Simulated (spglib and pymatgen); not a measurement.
Space group Immm (No. 71); a = 4.452 Å, b = 8.793 Å, c = 16.578 Å, α = 90.00°, β = 90.00°, γ = 90.00°

| atom | site | symmetry | x | y | z |
|---|---|---|---|---|---|
| Ce | 4g | m2m | 0.0000 | 0.2531 | 0.0000 |
| Ce | 4j | mm2 | 0.0000 | 0.5000 | 0.2035 |
| Ge | 4j | mm2 | 0.5000 | 0.0000 | 0.0734 |
| Ge | 4i | mm2 | 0.0000 | 0.0000 | 0.4256 |
| Ge | 8l | m.. | 0.0000 | 0.1504 | 0.1981 |
| Pt | 8l | m.. | 0.0000 | 0.2532 | 0.3499 |

Question: Which reflections appear in the electron diffraction pattern down [010]?

Answer: one of each Friedel pair, out to 0.58 1/Å (kinematic intensities, thin crystal, no double diffraction; above 0.5 % of the strongest):

```json
[
 {"hkl": "002", "g (1/Å)": "0.121", "d (Å)": "8.289", "I (%)": "2.7"},
 {"hkl": "101", "g (1/Å)": "0.233", "d (Å)": "4.300", "I (%)": "0.6"},
 {"hkl": "1 0 -1", "g (1/Å)": "0.233", "d (Å)": "4.300", "I (%)": "0.6"},
 {"hkl": "103", "g (1/Å)": "0.288", "d (Å)": "3.467", "I (%)": "4.1"},
 {"hkl": "1 0 -3", "g (1/Å)": "0.288", "d (Å)": "3.467", "I (%)": "4.1"},
 {"hkl": "006", "g (1/Å)": "0.362", "d (Å)": "2.763", "I (%)": "17"},
 {"hkl": "105", "g (1/Å)": "0.376", "d (Å)": "2.659", "I (%)": "52"},
 {"hkl": "1 0 -5", "g (1/Å)": "0.376", "d (Å)": "2.659", "I (%)": "52"},
 {"hkl": "200", "g (1/Å)": "0.449", "d (Å)": "2.226", "I (%)": "100"},
 {"hkl": "202", "g (1/Å)": "0.465", "d (Å)": "2.150", "I (%)": "1.1"},
 {"hkl": "2 0 -2", "g (1/Å)": "0.465", "d (Å)": "2.150", "I (%)": "1.1"},
 {"hkl": "107", "g (1/Å)": "0.478", "d (Å)": "2.091", "I (%)": "5.9"},
 {"hkl": "1 0 -7", "g (1/Å)": "0.478", "d (Å)": "2.091", "I (%)": "5.9"},
 {"hkl": "008", "g (1/Å)": "0.483", "d (Å)": "2.072", "I (%)": "1.9"},
 {"hkl": "206", "g (1/Å)": "0.577", "d (Å)": "1.734", "I (%)": "8.4"},
 {"hkl": "2 0 -6", "g (1/Å)": "0.577", "d (Å)": "1.734", "I (%)": "8.4"}
]
```

Coordinates from mp-1189580 of the Materials Project (computed, not measured). By spglib and pymatgen, symprec 0.01 Å.
